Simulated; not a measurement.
**k-point convergence of GW for HfGe2N4 (monolayer)**

Aim: the G0W0 gap of HfGe2N4 (monolayer) on a series of meshes, at fixed bands and cutoff.

Main program and level: unnamed code; G0W0 on PBE, plane waves, PAW; PAW set soft_1.

This is a report of a sequence of runs, with most program output left out.

### 1. The structure

The cell holds 7 atoms: 1 Hf, 4 N and 2 Ge. Cell: a = 3.165 Å, b = 3.165 Å, c = 37.700 Å, α = 90.0°, β = 90.0°, γ = 120.0°. Vacuum lies along c.

Coordinates:

```xyz
7
Lattice="3.1651 0.0000 0.0000 -1.5825 2.7411 0.0000 0.0000 0.0000 37.7000" Properties=species:S:1:pos:R:3
Hf    0.0000    0.0000   18.8500
N     0.0000    1.8274   20.0221
N     1.5825    0.9137   17.6779
Ge    0.0000    1.8274   21.9004
Ge    1.5825    0.9137   15.7996
N     1.5825    0.9137   22.4774
N     0.0000    1.8274   15.2226
```

The structure was relaxed with PBE. The runs that relaxed it are not among those shown. Spin-orbit coupling is left out unless a step names it. The Coulomb interaction is cut off across the vacuum.

### 2. The 3×3×1 mesh

G0W0 replaces the xc potential by the self-energy, built once from these orbitals. Only a window of levels is corrected, while the sums run over the empty bands that the input names. This step takes PAW set soft_1 files.

File input.yaml:

```yaml
crystal:
  lattice:
    - [3.1650972786, 0.0, 0.0]
    - [-1.5825486393, 2.7410546487, 0.0]
    - [0.0, 0.0, 37.7]
  atoms:
    - { symbol: Hf, position: [0.0, 0.0, 0.5] }
    - { symbol: "N", position: [0.3333333333, 0.6666666667, 0.5310903171] }
    - { symbol: "N", position: [0.6666666667, 0.3333333333, 0.4689096829] }
    - { symbol: Ge, position: [0.3333333333, 0.6666666667, 0.5809132039] }
    - { symbol: Ge, position: [0.6666666667, 0.3333333333, 0.4190867961] }
    - { symbol: "N", position: [0.6666666667, 0.3333333333, 0.5962170303] }
    - { symbol: "N", position: [0.3333333333, 0.6666666667, 0.4037829697] }
  periodic: [true, true, false]
kpoints:
  mp_grid: { grid: [3, 3, 1] }
hamiltonian:
  xc: pbe
  pseudopotentials: { kind: paw, paw: { folder: soft_1 } }
scf:
  occupations: { method: fixed }
gw:
  n_empty_bands: 180
  ecut_chi: 39.0
  qp_bands: [v2, c2]
  qp_kpoints: band_edges
  screening: { model: contour_deformation }
```

Command:

```
> dft run input.yaml --threads 4 --pin off --max-ram 17510MiB --backend cpu --events-out ev --progress --plain --runs-dir out
```

It took 9.6 s on 4 threads of Arm Neoverse V2, shared host; peak memory 0.98 GiB; 35 s of CPU time.

This step gave:

| Item | Value |
| --- | --- |
| bands summed | 217 |
| plane waves in the screening matrix | 201 |
| q-points in the mesh | 9 |
| G0W0 gap on the mesh | 1.815 eV |
| k of the valence top | 0, 0, 0 |
| k of the conduction bottom | 0, 0, 0 |
| starting gap on the mesh | 1.214 eV |
| Z at the valence top | 0.7413 |
| Z at the conduction bottom | 0.7590 |
| least direct G0W0 gap on the computed points | 1.815 eV |

The gap on the mesh goes from 1.21 eV to 1.81 eV, a correction of +0.60 eV. Between the two edge states, bare exchange in place of the xc potential would open the gap by 8.18 eV, and correlation takes back 7.58 eV.

### 3. The 6×6×1 mesh

Only the mesh changes. It samples the long-range screening, which converges on its own terms.

Edit input.yaml of step 2 so:

```diff
@@ -15,3 +15,3 @@
 kpoints:
-  mp_grid: { grid: [3, 3, 1] }
+  mp_grid: { grid: [6, 6, 1] }
 hamiltonian:
```

Elapsed: 41 s, on 4 threads; peak memory 1.3 GiB; 2.6 min of CPU time.

Numbers from this step:

| Quantity | Value |
| --- | --- |
| bands summed | 217 |
| plane waves in the screening matrix | 201 |
| q-points in the mesh | 36 |
| G0W0 gap on the mesh | 2.245 eV |
| k of the valence top | 0, 0, 0 |
| k of the conduction bottom | 0, -0.5, 0 |
| starting gap on the mesh | 1.169 eV |
| Z at the valence top | 0.7587 |
| Z at the conduction bottom | 0.7889 |
| least direct G0W0 gap on the computed points | 2.251 eV |

Against the run with 3×3×1 mesh, 180 empty bands, screening to 39 eV, PAW set soft_1 files, the gap moves by +0.43 eV, while the start moved by −0.04 eV. A band edge is found at another k point on this mesh.

### 4. The 9×9×1 mesh

Edit input.yaml of step 3 so:

```diff
@@ -15,3 +15,3 @@
 kpoints:
-  mp_grid: { grid: [6, 6, 1] }
+  mp_grid: { grid: [9, 9, 1] }
 hamiltonian:
```

Run time: 2.4 min. Hardware: 4 threads; peak memory 1.3 GiB; 9 min of CPU time.

Numbers from this step:

```yaml
bands_summed: 217
plane_waves_in_the_screening_matrix: 201
g0w0_gap_on_the_mesh: 2.371 eV
k_of_the_valence_top: 0, 0, 0
k_of_the_conduction_bottom: 0, 0.4444, 0
starting_gap_on_the_mesh: 1.171 eV
least_direct_g0w0_gap_on_the_computed_points: 2.388 eV
```

Against the run with 6×6×1 mesh, 180 empty bands, screening to 39 eV, PAW set soft_1 files, the gap moves by +0.13 eV. A band edge is found at another k point on this mesh.

### 5. The meshes together

Times are wall times on 4 threads of Arm Neoverse V2, shared host, good to a factor of about two.

```
 mesh  points  irreducible  start (eV)  G0W0 (eV)  shift (eV)  mean of 1 + 4πα/V (set by the cell height)     time
3×3×1       9            3       1.214      1.815      +0.601                                        3.20    9.6 s
6×6×1      36            7       1.169      2.245      +1.076                                        2.40     41 s
9×9×1      81           12       1.171      2.371      +1.200                                        2.27  2.4 min
```

### 6. Summary of results

- 3×3×1: 1.815 eV (shift +0.601)
- 6×6×1: 2.245 eV (shift +1.076)
- 9×9×1: 2.371 eV (shift +1.200)
- settings: PBE start, 180 empty bands, 39 eV

The shift is +0.60 eV on 3×3×1 and +1.20 eV on 9×9×1. On 9×9×1 the edges lie at Γ and (0.000, 0.444, 0.000), on 6×6×1 at Γ and (0.000, 0.500, 0.000), so these two shifts belong to different pairs of states. The mean of 1 + 4πα/V (set by the cell height) ranges from 2.27 to 3.20 and ends at 2.27; the coarsest mesh overstates it. On 9×9×1 the states that bound the G0W0 gap lie 1.416 eV apart in the start, so part of the shift is a change of edge. From 9 to 81 points the time grows 15-fold. Bands and cutoff are modest here, so the values stand off the basis limit. Mesh or cutoff lie under what a gap needs, so these runs test behaviour and cost; their gaps are not to be quoted. The mesh in the plane is coarse for a sheet; gap and any exciton binding can still move on denser ones. The many-body steps are scalar-relativistic: spin-orbit coupling is not in them.

[Paths, hosts, dates, memory and timing lines, banners, echoed tables and standing remarks are left out of the program output.]

[Logs are printed without paths, hosts, clocks, repeated set-up lines and the standing remarks that a program may print on its own settings, such as how far it seeks lower states.]

[Runs of the session that timed out or met a known fault of the program may be left out.]

[Cells called generated may have been cut or substituted from an entry of the Crystallography Open Database or the Materials Project.]

[Hosts, paths, dates, database ids (printed as entryN), source tags and the programs' standing remarks are cut or masked in the printed files.]
